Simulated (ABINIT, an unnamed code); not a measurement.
# Excitons of Ba2TaBiO6 (R-3): kernels and approximations

Aim: the absorption spectrum of Ba2TaBiO6 (R-3) with electron-hole interaction, and what each part of the kernel does.

Calculated with ABINIT 10.8.3; LDA and many-body steps on it, plane waves.

Report form: the programs' logs are mostly left out.

## Step 1: Set-up

It takes space group R-3 (No. 148, trigonal). Conventional cell: a = 6.151 Å, b = 6.151 Å, c = 14.869 Å, α = 90.00°, β = 90.00°, γ = 120.00°. Nearest to Ba lie 12 O at 2.76 to 3.40 Å. Nearest to Ta lie 6 O at 2.01 Å. Nearest to Bi lie 6 O at 2.36 Å. O has 1 Ta at 2.01 Å and 1 Bi at 2.36 Å and 4 Ba at 2.76 to 3.40 Å nearest. Farther neighbours and most contacts between anions are not listed.

The cell and positions are those that the Materials Project relaxed with its own functionals (PBE, PBE+U or r2SCAN), kept fixed. Spin-orbit coupling is left out unless a step names it.

## Step 2: Empty states on the mesh, 2×2×2 mesh, 217 bands

This step: ABINIT 10.8.3; DFT, LDA, plane waves, norm-conserving pseudopotentials.

The sums over transitions need many empty states on a uniform mesh; this step solves for them.

run.abi reads:

```
acell 3*1.0 Angstrom
rprim 
  3.075626834241 1.775713980676 4.956223105800
  -3.075626834241 1.775713980676 4.956223105800
  0.000000000000 -3.551427961352 4.956223105800
ntypat 4
znucl 56 73 83 8
natom 10
typat 1 1 2 3 4 4 4 4 4 4
xred 
  0.748816000000 0.748816000000 0.748816000000
  0.251184000000 0.251184000000 0.251184000000
  0.500000000000 0.500000000000 0.500000000000
  0.000000000000 0.000000000000 0.000000000000
  0.725510000000 0.218856000000 0.322035000000
  0.218856000000 0.322035000000 0.725510000000
  0.322035000000 0.725510000000 0.218856000000
  0.274490000000 0.781144000000 0.677965000000
  0.677965000000 0.274490000000 0.781144000000
  0.781144000000 0.677965000000 0.274490000000
pp_dirpath "pseudos"
pseudos "Ba.upf, Ta.upf, Bi.upf, O.upf"
ecut 62
ngkpt 2 2 2
nshiftk 1
shiftk 0 0 0
kptopt 1
chksymbreak 0
iscf -2
irdden 1
istwfk *1
nband 217
nbdbuf 18
tolwfr 1e-09
nstep 60
prtvol 0
indata_prefix "in"
outdata_prefix "out"
tmpdata_prefix "tmp"
```

On the command line:

```
$ OMP_NUM_THREADS=1 mpirun -n 4 abinit run.abi > log
```

The job ended after 7.5 min (4 MPI ranks of Arm Neoverse V1, shared host; peak memory 0.99 GiB).

Numbers from this step:

* gap: 2.549 eV
* k of the valence top: 0.5, 0.5, 0.5
* k of the conduction bottom: 0.5, 0, 0
* least direct gap: 2.577 eV
* k points computed: 4
* lowest point of the top converged band, above the valence top: 46.11 eV

On this mesh the gap is 2.549 eV.

The density comes from a self-consistent run that is not shown.

## Step 3: Screening, 2×2×2 mesh, 199 bands, screening to 119.7 eV

The RPA dielectric matrix is built and inverted for each q.

This step: RPA screening on LDA, plane waves, norm-conserving pseudopotentials.

run.abi: that of step 2 with these lines changed.

```diff
@@ -28,10 +28,11 @@
 chksymbreak 0
-iscf -2
-irdden 1
 istwfk *1
-nband 217
-nbdbuf 18
-tolwfr 1e-09
-nstep 60
-prtvol 0
+occopt 1
+irdwfk 1
+optdriver 3
+nband 199
+ecuteps 4.4
+inclvkb 2
+awtr 1
+symchi 1
 indata_prefix "in"
```

Wall time 8.5 min (4 MPI ranks); peak memory 6.4 GiB; 34 min of CPU time.

Numbers from this step:

```yaml
eps_infinity_with_local_fields_on_this_mesh_along_the_program_s_q_direction: 6.604
the_same_without_local_fields: 7.202
plasma_frequency: 30.00 eV
plane_waves_in_the_screening_matrix: 525
```

Local fields lower ε∞ by 8 %. On a Γ-centred mesh this coarse the value itself is usually too large, while a short band sum pulls it down.

## Step 4: Self-energy, 2×2×2 mesh, 199 bands, screening to 119.7 eV

The self-energy is evaluated for the states that the input lists, and the levels follow from it, in one-shot runs by the linearised quasiparticle equation.

This step: G0W0 on LDA, plane waves, norm-conserving pseudopotentials.

run.abi: that of step 3 with these lines changed.

```diff
@@ -31,8 +31,19 @@
 irdwfk 1
-optdriver 3
+optdriver 4
 nband 199
+gwcalctyp 0
+ecutsigx 62
+symsigma 1
+nkptgw 3
+kptgw 
+  0.5000000000 0.5000000000 0.5000000000
+  0.5000000000 0.0000000000 0.0000000000
+  0.0000000000 0.0000000000 0.0000000000
+bdgw 
+  52 56
+  52 55
+  51 55
 ecuteps 4.4
-inclvkb 2
-awtr 1
-symchi 1
+irdscr 1
+ppmodel 1
 indata_prefix "in"
```

The job ended after 77 s (4 MPI ranks; peak memory 3.7 GiB; 5.1 min of CPU time).

This step gave:

```
G0W0 gap on the points computed              : 3.347 eV
starting gap on the mesh                     : 2.549 eV
k of the valence top                         : 0.5, 0.5, 0.5
k of the conduction bottom                   : 0.5, 0, 0
least direct G0W0 gap on the computed points : 3.38 eV
```

The gap on the mesh goes from 2.55 eV to 3.35 eV, a correction of +0.80 eV.

The gap opens by 0.798 eV; the next steps shift the empty bands rigidly by 0.798 eV.

## Step 5: Excitons

Optical absorption needs the electron-hole interaction, solved here in a basis of vertical transitions on the mesh.

This step: Bethe-Salpeter equation on LDA with a scissors shift, plane waves, norm-conserving pseudopotentials.

run.abi: that of step 4 with these lines changed.

```diff
@@ -31,19 +31,17 @@
 irdwfk 1
-optdriver 4
-nband 199
-gwcalctyp 0
-ecutsigx 62
-symsigma 1
-nkptgw 3
-kptgw 
-  0.5000000000 0.5000000000 0.5000000000
-  0.5000000000 0.0000000000 0.0000000000
-  0.0000000000 0.0000000000 0.0000000000
-bdgw 
-  52 56
-  52 55
-  51 55
-ecuteps 4.4
+optdriver 99
+bs_calctype 1
+mbpt_sciss 0.798 eV
+bs_loband 36
+nband 68
+bs_exchange_term 1
+bs_coulomb_term 11
+bs_coupling 0
+bs_algorithm 1
+bs_freq_mesh 0 9 0.05 eV
+zcut 0.15 eV
+ecuteps 4
+ecutwfn 31
+inclvkb 2
 irdscr 1
-ppmodel 1
 indata_prefix "in"
```

Elapsed: 11 min, on 4 MPI ranks; peak memory 1.6 GiB; 46 min of CPU time.

This step gave:

```yaml
direct_gap_of_the_transition_levels: 3.375 eV
transitions_in_the_window: 2160
first_strong_exciton_over_a_fiftieth_of_the_strongest_listed: 2.852 eV
lowest_state: 2.852 eV
binding_of_the_lowest_state_below_the_direct_gap: 0.5232 eV
coulomb_term_of_one_mesh_cell: 0.5675 eV
```

The binding is 0.92 times the screened Coulomb term of one mesh cell (0.57 eV), so it is not shown settled.

The lowest state lies at 2.852 eV, 0.523 eV under the direct gap.

Lines within 3 meV are set at the lowest of them, and the highest group, which the list may cut short, is left out. Lines of the exciton spectrum (strongest = 100):

| position (eV) | lines merged | oscillator strength, relative |
| --- | --- | --- |
| 2.852 | 1 | 100 |
| 2.899 | 2 | 69 |
| 3.021 | 1 | 3.4 |
| 3.244 | 2 | 36 |
| 3.308 | 1 | 6.0 |
| 3.444 | 2 | 66 |
| 3.764 | 1 | 4.2 |
| 3.796 | 2 | 34 |
| 4.055 | 1 | 0.0 |
| 4.072 | 1 | 72 |

The ε₂ has structure finer than the step of the table below, so its rows give means over 0.25 eV, whole bins alone (the curve runs from 0 to 9 eV). Peaks (eV: height): BSE 2.900: 6.76, 4.400: 15.3; no electron-hole interaction 3.400: 5.38, 5.100: 11.0, 5.700: 10.3, 6.750: 6.73; Kohn-Sham, no shift 2.600: 5.38, 4.300: 11.0, 4.900: 10.3, 5.950: 6.73.

Mean over the three Cartesian directions of q; broadening 0.15 eV; transition window only. Limits: finite bands, cutoff and mesh; no spin-orbit coupling; coarse k mesh; exciton not shown settled in the k mesh. ε₂ against photon energy; means over each step:

| photon energy (eV) | BSE | no electron-hole interaction | Kohn-Sham, no shift |
| --- | --- | --- | --- |
| 0.25 | 0.0208 | 0.0116 | 0.0210 |
| 0.50 | 0.0428 | 0.0237 | 0.0435 |
| 0.75 | 0.0673 | 0.0368 | 0.0692 |
| 1.00 | 0.0964 | 0.0514 | 0.101 |
| 1.25 | 0.133 | 0.0685 | 0.142 |
| 1.50 | 0.182 | 0.0894 | 0.204 |
| 1.75 | 0.255 | 0.116 | 0.308 |
| 2.00 | 0.376 | 0.153 | 0.527 |
| 2.25 | 0.622 | 0.207 | 1.23 |
| 2.50 | 1.35 | 0.298 | 4.01 |
| 2.75 | 4.49 | 0.482 | 3.73 |
| 3.00 | 5.07 | 1.02 | 3.45 |
| 3.25 | 4.05 | 3.38 | 2.96 |
| 3.50 | 4.23 | 4.14 | 2.73 |
| 3.75 | 4.65 | 3.37 | 4.31 |
| 4.00 | 9.80 | 3.18 | 7.79 |
| 4.25 | 14.9 | 2.69 | 10.4 |
| 4.50 | 14.1 | 3.72 | 8.84 |
| 4.75 | 8.52 | 7.22 | 8.66 |
| 5.00 | 7.21 | 10.1 | 9.55 |
| 5.25 | 6.07 | 9.44 | 7.36 |
| 5.50 | 4.64 | 8.25 | 5.30 |
| 5.75 | 4.35 | 9.78 | 5.77 |
| 6.00 | 4.97 | 7.84 | 6.42 |
| 6.25 | 5.29 | 5.51 | 5.31 |
| 6.50 | 4.62 | 5.53 | 4.74 |
| 6.75 | 4.09 | 6.51 | 4.40 |
| 7.00 | 3.46 | 5.47 | 4.40 |
| 7.25 | 3.82 | 4.87 | 4.24 |
| 7.50 | 4.12 | 4.46 | 4.71 |
| 7.75 | 4.09 | 4.34 | 4.73 |
| 8.00 | 4.05 | 4.31 | 3.81 |
| 8.25 | 2.99 | 4.52 | 3.51 |
| 8.50 | 2.70 | 4.93 | 3.33 |
| 8.75 | 2.32 | 3.93 | 3.17 |

## Step 6: Triplet (no exchange term)

run.abi: that of step 5 with these lines changed.

```diff
@@ -34,5 +34,5 @@
 mbpt_sciss 0.798 eV
-bs_loband 36
-nband 68
-bs_exchange_term 1
+bs_loband 42
+nband 62
+bs_exchange_term 0
 bs_coulomb_term 11
@@ -40,3 +40,3 @@
 bs_algorithm 1
-bs_freq_mesh 0 9 0.05 eV
+bs_freq_mesh 0 7 0.05 eV
 zcut 0.15 eV
```

Run time: 2.1 min. Hardware: 4 MPI ranks; peak memory 1.6 GiB.

The lowest triplet lies at 2.691 eV; without spin-orbit coupling triplets are dark, so no spectrum is read.

## Step 7: Beyond Tamm-Dancoff

run.abi: that of step 6 with these lines changed.

```diff
@@ -36,5 +36,5 @@
 nband 62
-bs_exchange_term 0
+bs_exchange_term 1
 bs_coulomb_term 11
-bs_coupling 0
+bs_coupling 1
 bs_algorithm 1
```

Run time: 3.9 min. Hardware: 4 MPI ranks; peak memory 1.6 GiB.

Numbers from this step:

* direct gap of the transition levels: 3.375 eV
* transitions in the window: 864
* lowest state: 2.85 eV
* binding of the lowest state below the direct gap: 0.5250 eV
* Coulomb term of one mesh cell: 0.5675 eV

The binding is 0.93 times the screened Coulomb term of one mesh cell (0.57 eV), so it is not shown settled.

The lowest state lies at 2.850 eV, 0.525 eV under the direct gap.

The ε₂ has structure finer than the step of the table below, so its rows give means over 0.2 eV, whole bins alone (the curve runs from 0 to 6.95 eV). Peaks (eV: height): BSE 2.90: 6.64, 4.45: 14.4; no electron-hole interaction 3.40: 5.37, 5.10: 11.0, 5.70: 10.2, 6.75: 6.57; Kohn-Sham, no shift 2.60: 5.37, 4.30: 11.0, 4.90: 10.2, 5.95: 6.57.

Mean over the three Cartesian directions of q; broadening 0.15 eV; transition window only. Limits: finite bands, cutoff and mesh; no spin-orbit coupling; coarse k mesh; exciton not shown settled in the k mesh. The ε₂ by photon energy; means over each step:

| photon energy (eV) | BSE | no electron-hole interaction | Kohn-Sham, no shift |
| --- | --- | --- | --- |
| 0.2 | 0.0154 | 0.00889 | 0.0162 |
| 0.4 | 0.0314 | 0.0180 | 0.0332 |
| 0.6 | 0.0485 | 0.0276 | 0.0516 |
| 0.8 | 0.0677 | 0.0379 | 0.0727 |
| 1.0 | 0.0899 | 0.0493 | 0.0978 |
| 1.2 | 0.117 | 0.0623 | 0.129 |
| 1.4 | 0.150 | 0.0775 | 0.172 |
| 1.6 | 0.195 | 0.0957 | 0.233 |
| 1.8 | 0.258 | 0.118 | 0.330 |
| 2.0 | 0.355 | 0.148 | 0.514 |
| 2.2 | 0.524 | 0.189 | 0.962 |
| 2.4 | 0.886 | 0.248 | 2.54 |
| 2.6 | 1.97 | 0.345 | 4.87 |
| 2.8 | 5.32 | 0.529 | 3.31 |
| 3.0 | 4.94 | 0.981 | 3.45 |
| 3.2 | 3.78 | 2.58 | 3.19 |
| 3.4 | 4.32 | 4.88 | 2.61 |
| 3.6 | 3.74 | 3.31 | 2.88 |
| 3.8 | 4.81 | 3.46 | 5.00 |
| 4.0 | 8.86 | 3.19 | 7.79 |
| 4.2 | 13.8 | 2.62 | 10.1 |
| 4.4 | 14.2 | 2.89 | 10.1 |
| 4.6 | 11.5 | 5.04 | 7.86 |
| 4.8 | 7.36 | 7.81 | 9.14 |
| 5.0 | 6.84 | 10.1 | 9.58 |
| 5.2 | 6.24 | 10.1 | 7.86 |
| 5.4 | 4.66 | 7.85 | 5.75 |
| 5.6 | 4.00 | 9.17 | 5.10 |
| 5.8 | 3.92 | 9.57 | 5.95 |
| 6.0 | 4.31 | 7.85 | 6.27 |
| 6.2 | 4.62 | 5.74 | 5.11 |
| 6.4 | 3.97 | 5.10 | 4.77 |
| 6.6 | 3.80 | 5.97 | 4.28 |
| 6.8 | 3.20 | 6.27 | 4.01 |

## Step 8: Model screening

run.abi: that of step 7 with these lines changed.

```diff
@@ -34,9 +34,9 @@
 mbpt_sciss 0.798 eV
-bs_loband 42
-nband 62
+bs_loband 36
+nband 68
 bs_exchange_term 1
-bs_coulomb_term 11
-bs_coupling 1
-bs_algorithm 1
-bs_freq_mesh 0 7 0.05 eV
+bs_coulomb_term 21
+bs_coupling 0
+bs_algorithm 2
+bs_freq_mesh 0 9 0.05 eV
 zcut 0.15 eV
@@ -45,3 +45,6 @@
 inclvkb 2
-irdscr 1
+mdf_epsinf 6.6
+irdden 1
+bs_haydock_niter 300
+bs_haydock_tol -0.02 0
 indata_prefix "in"
```

Elapsed: 9.4 min, on 4 MPI ranks; peak memory 1.7 GiB.

Numbers from this step:

```
direct gap of the transition levels : 3.375 eV
transitions in the window           : 2160
Coulomb term of one mesh cell       : 0.5675 eV
```

## Step 9: The runs together

Times are wall times on 4 MPI ranks of Arm Neoverse V1, shared host, good to a factor of about two.

| run | mesh | transitions | broadening (eV) | direct gap (eV) | lowest state (eV) | binding (eV) | mesh cell's term (eV) | tallest peak (eV) | height | time |
| --- | --- | --- | --- | --- | --- | --- | --- | --- | --- | --- |
| excitons | 2×2×2 | 2160 | 0.15 | 3.375 | 2.852 | 0.523 | 0.567 | 4.40 | 15.3 | 11 min |
| triplet (no exchange term) | 2×2×2 | 864 | 0.15 | 3.375 | 2.691 | 0.684 | 0.567 | - | - | 2.1 min |
| beyond Tamm-Dancoff | 2×2×2 | 864 | 0.15 | 3.375 | 2.850 | 0.525 | 0.567 | 4.45 | 14.4 | 3.9 min |
| model screening | 2×2×2 | 2160 | 0.15 | 3.375 | - | - | 0.567 | 4.50 | 15.4 | 9.4 min |

## Step 10: Results

- excitons: lowest state 2.852 eV (not settled in the k mesh)
- triplet (no exchange term): lowest state 2.691 eV (not settled in the k mesh)
- beyond Tamm-Dancoff: lowest state 2.850 eV (not settled in the k mesh)
- model screening: tallest peak 4.5 eV

What this shows: On the 2×2×2 mesh the lowest exciton lies at 2.852 eV, 0.523 eV below the direct gap; one cell of the mesh carries a screened Coulomb term of 0.57 eV by a cubic estimate, rough for this lattice, so this binding is not shown settled. Triplet (no exchange term), against «excitons (2×2×2)»: the lowest state moves by −0.161 eV (keys changed: bs_loband, nband, bs_exchange_term and bs_freq_mesh). Triplets are dark. Beyond Tamm-Dancoff, against «excitons (2×2×2)»: the lowest state stays within 0.01 eV (keys changed: bs_loband, nband, bs_coupling and bs_freq_mesh). Model screening, against «excitons (2×2×2)»: the tallest peak goes from 4.40 eV to 4.50 eV (keys changed: bs_coulomb_term, bs_algorithm, irdscr, mdf_epsinf, irdden, bs_haydock_niter and bs_haydock_tol). For «beyond Tamm-Dancoff» the program prints the energy to 0.01 eV alone, so further digits and smaller shifts mean nothing. A rigid shift treats all transitions alike. In the G0W0 table the openings from the upper filled bands to the empty bands at the same k run from +0.80 to +1.18 eV (median +1.08), where the shift is +0.80 eV, so peaks stand off by such differences. Lines within a few meV of each other can be one level split by numerical noise, or distinct levels. Screening is static and electronic alone, and only transitions inside the band window count. The 2×2×2 mesh is coarse for this cell, which bears on the long-range parts of exchange and screening. Where an edge is built on 6p states of lead, bismuth or thallium, scalar-relativistic gaps usually stand too wide, by a few tenths to over one eV. The many-body steps are scalar-relativistic: spin-orbit coupling is not in them.

[Paths, hosts, dates, memory and timing lines, banners, echoed tables and standing remarks are left out of the program output.]

[Logs are printed without paths, hosts, clocks, repeated set-up lines and the standing remarks that a program may print on its own settings, such as how far it seeks lower states.]

[Runs of the session that timed out or met a known fault of the program may be left out.]

[Hosts, paths, dates, database ids (printed as entryN), source tags and the programs' standing remarks are cut or masked in the printed files.]

[G0W0 gaps are taken among the corrected bands and points alone; a level outside them can change the order at an edge.]

[Where the unnamed code stands beside ABINIT at settings called matched, ABINIT's density can come from a denser mesh and the files from another edition; pairs whose starting gaps differed by over 0.03 eV were left out, so agreement reads better than it is.]
